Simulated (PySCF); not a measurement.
Tautomers of Oc1ccccn1. Isolated molecules, 0 K electronic values unless said otherwise. One relaxed conformer stands for each flexible species; it need not be the lowest. Strings in code marks are SMILES.

These are B3LYP-D3(BJ)/def2-TZVP // PBE0-D4/def2-SVP in PySCF values and carry that method's errors. B3LYP has the VWN-RPA correlation part, as in Gaussian. Excitations are Tamm–Dancoff values on a coarser integration grid. The basis has no diffuse functions, so Rydberg states are missing or too high.

```
species                           S1 excitation (TDA) (eV)  T1 excitation (TDA) (eV)  LUMO (eV)  S1 oscillator strength
--------------------------------  ------------------------  ------------------------  ---------  ----------------------
`Oc1ccccn1` (H–O–C–N torsion 0°)                      5.21                      3.95      -1.00                   0.081
`C1CC(N=CC=1)=O`                                      3.10                      2.72      -2.66                   0.003
`[nH]1c(=O)cccc1`                                     4.56                      2.97      -1.48                   0.000
```
